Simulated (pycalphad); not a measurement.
Computed with pycalphad from the COST 507 light-alloy database (1999), at 1 atm. The database dates from 1999; later assessments differ in places, in temperatures and in the compounds included.

Al-0.46Zn-13.4Sn (at.%): equilibrium cooling sequence

```tsv
T (K)	phases above	phases below
878.6	liquid	fcc + liquid
499.6	fcc + liquid	bct (Sn) + fcc + liquid
498.6	bct (Sn) + fcc + liquid	bct (Sn) + fcc
```

Changes were sought between steps of 40 K, so a narrower field can be missed.
